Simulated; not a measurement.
Output of an unnamed-code run (abridged):

```
WARN basis.ecutwfc = 420 eV, the default
Pseudopotentials: kind: paw
Pseudopotential: Ti, paw, valence charge 12
Pseudopotential: Ta, paw, valence charge 13
Crystal: 2 atoms, lattice volume = 35.145 Å³
Basis set: ecut = 420 eV, 677 PW (Γ), exchange–correlation on 40×40×64 points (8 copies of the dense FFT grid, shifted against one another)
Bands: 17, of which v1, the nominal top of the filled ones, is band 13 counted from 1 (12 counted from 0)
Symmetry: 1 space group operations
Space group: P1 (ITA 1), of the structure as read, at distance tolerance 3.3e-5 Å
k-points: 162 of 320 (time reversal used)
PAW frozen core: Ti, regenerated for the run's functional, and the local potential with it
PAW frozen core: Ta, regenerated for the run's functional, and the local potential with it
Initial density: superposition of atomic densities (chi_scale 0.1, normalization cell, long waves kept (reshape's long-wave potential 0.00 eV rms))
Initial wavefunctions: pseudopotential atomic-orbital guess
Eigensolver: davidson
Functional: x = pbesol(κ = 0.804, μ = 0.12345679012345678), c = pbesol(β = 0.046)
SCF iter   1: F=—  HF=-12281.575501 eV  |F-HF|=—  |Δ(HF+E_count)|=         —  Δρ=5.73e-2  dr2=1.34e0  ethr=3.10e-3  ⟨swp⟩=4.2  Hψ=11898  notcnv=0
all-band conjugate gradients solve this SCF's bands
preconditioner: auto → none
SCF iter   2: F=—  HF=-12281.327144 eV  |F-HF|=—  |Δ(HF+E_count)|=   2.48e-1  Δρ=3.31e-2  dr2=4.68e-1  ethr=3.10e-3  ⟨swp⟩=2.0  Hψ=4638  notcnv=0  defer=4
SCF iter   3: F=—  HF=-12281.204353 eV  |F-HF|=—  |Δ(HF+E_count)|=   1.23e-1  Δρ=2.70e-3  dr2=5.22e-3  ethr=1.87e-3  ⟨swp⟩=2.3  Hψ=4490  notcnv=0  defer=4
SCF iter   4: F=—  HF=-12281.203890 eV  |F-HF|=—  |Δ(HF+E_count)|=   4.63e-4  Δρ=1.10e-3  dr2=1.16e-3  ethr=2.09e-5  ⟨swp⟩=2.0  Hψ=3511  notcnv=0  defer=4
SCF iter   5: F=—  HF=-12281.203710 eV  |F-HF|=—  |Δ(HF+E_count)|=   1.79e-4  Δρ=5.15e-4  dr2=3.66e-4  ethr=4.63e-6  ⟨swp⟩=2.1  Hψ=3747  notcnv=0  defer=4
SCF iter   6: F=—  HF=-12281.203667 eV  |F-HF|=—  |Δ(HF+E_count)|=   4.37e-5  Δρ=2.02e-4  dr2=5.43e-5  ethr=1.46e-6  ⟨swp⟩=2.0  Hψ=3512  notcnv=0  defer=4
SCF iter   7: F=—  HF=-12281.203677 eV  |F-HF|=—  |Δ(HF+E_count)|=   1.04e-5  Δρ=5.80e-5  dr2=6.76e-7  ethr=2.17e-7  ⟨swp⟩=2.1  Hψ=3586  notcnv=0  defer=4
SCF iter   8: F=-12281.203677 eV  HF=-12281.203677 eV  |F-HF|=5.00e-8  |Δ(HF+E_count)|=   3.57e-8  Δρ=1.14e-5  dr2=6.61e-8  ethr=4.00e-10  ⟨swp⟩=5.1  Hψ=12414  notcnv=0
SCF 1 converged in 8 iterations: F = -12281.203677 eV  dr2 = 6.61e-8
SCF converged after 8 iterations
Free energy (F): -12281.203677 eV
Harris-Foulkes:  -12281.203677 eV  (|F-HF|=5.00e-8)
Internal energy: -12281.129564 eV  (E = F + TS)
E sigma→0 (E₀):  -12281.166620 eV
Entropy (-TS):   -0.074113 eV (-37.057 meV/atom)
Fermi energy:    15.802731 eV
--- Per-component energies (eV) ---
  E_band       = -263.608008
  E_kinetic    = 674.695821
  E_local      = -1417.460765  (includes V_loc(G=0)·N_el)
  E_nonlocal   = 53.201217
  E_hartree    = 541.270891
  E_xc         = -433.889073
  E_vxc        = -378.252250  (∫ρ·V_xc dr)
  E_paw        = -9198.419727  (= ΣΔE_a)
  E_vpaw       = -278.332697  (= ΣTr[D̂ρ^β])
  E_aug_tail   = 0.000023  (compensation charges beyond the density's cutoff)
  E_ewald      = -2500.881047
  E_core_change = 0.353097  (= ΣΔE_core)
  E_smearing   = -0.074113  (= −TS)
  E_closure    = -0.000000  (closes the sum)
  Σ components = -12281.203677   (vs F -12281.203677, Δ=0.00e0)
--- Forces (eV/Å), atoms counted from 1 ---
  atom   1  Ti     0.32427183     0.01269400     0.01611640
  atom   2  Ta    -0.32428123    -0.01269584    -0.01612199
  max |Σ_I F_I| component: 9.40e-6 eV/Å
--- Stress (GPa, compression-positive) ---
       -4.547317      -0.064759       0.045492
       -0.064759      -4.075393       0.001530
        0.045492       0.001530      -5.150880
  P = ⅓ Tr σ = -4.5912 GPa (-45.912 kbar)
  The stress holds the Pulay correction. Without it, at fixed plane waves, as pw.x and ABINIT print it: P = -4.6232 GPa
--- Band table (eV; the first three rows and the last of 162) ---
  k-point 0: bands = ["-51.2404", "-40.3699", "-17.9958", "-17.3699", "-17.1237", "-16.5637", "-16.4906", "-16.4292", "8.7068", "12.3537", "14.7184", "16.5760", "16.6353", "16.8281", "17.0098", "18.5589", "18.6789"]
  k-point 1: bands = ["-51.2403", "-40.3702", "-17.9495", "-17.3640", "-17.1236", "-16.6188", "-16.4978", "-16.4292", "9.0407", "12.3000", "14.8329", "16.3184", "16.4027", "16.5539", "17.1397", "18.4650", "18.6674"]
  k-point 2: bands = ["-51.2403", "-40.3708", "-17.8654", "-17.3546", "-17.1236", "-16.7166", "-16.5099", "-16.4292", "9.8027", "11.9229", "15.0936", "15.6298", "16.0475", "16.2311", "17.9444", "18.2946", "18.6474"]
  k-point 161: bands = ["-51.1189", "-40.2518", "-18.2621", "-17.8275", "-17.6483", "-17.0167", "-16.7533", "-16.6116", "12.5858", "13.5741", "14.0782", "15.1475", "16.2755", "17.3263", "17.9953", "18.2580", "19.9463"]
```

The structure:

```xyz
2
Lattice="1.6329 -2.2975 0.0000 1.6329 2.2975 0.0000 0.0000 0.0000 4.6841" Properties=species:S:1:pos:R:3 pbc="T T T"
Ti     1.5917    -0.0215     2.3389
Ta     0.0412     0.0215     0.0032
```

Q: Reconstruct the input of this run.

A: Other spellings and defaults could give the same log, and not every line can be read from it. The input that was run (DFT, PBEsol, plane waves, PAW files made with PBE):

Input for the unnamed code:
```yaml
# TaTi
crystal:
  lattice:
    - [1.632875, -2.297495, 0.000000]
    - [1.632875, 2.297495, 0.000000]
    - [0.000000, 0.000000, 4.684130]
  atoms:
    - { symbol: Ti, position_ang: [1.591651, -0.021532, 2.338903] }
    - { symbol: Ta, position_ang: [0.041224, 0.021532, 0.003162] }
kpoints:
  mp_grid:
    grid: [8, 8, 5]
hamiltonian:
  xc: pbesol
  pseudopotentials:
    paw: { folder: ./paw }
    kind: paw
scf:
  occupations:
    method: gaussian
    width: 0.0147 Ry
output:
  forces: true
  eigenvalues: true
  stress: true
```

The starting cell comes from a database of computed structures (which also holds hypothetical and non-ambient phases and stackings), without a prior relaxation at this level. Its atoms were displaced at random from the sites of space group no. 65. Spin-orbit coupling is off. Spin polarisation is off. With a pressure of about -5 GPa the cell is away from its equilibrium volume at this level. The unnamed code's pressure includes its estimate of the finite-basis (Pulay) stress.

The unnamed code is a first-principles code.
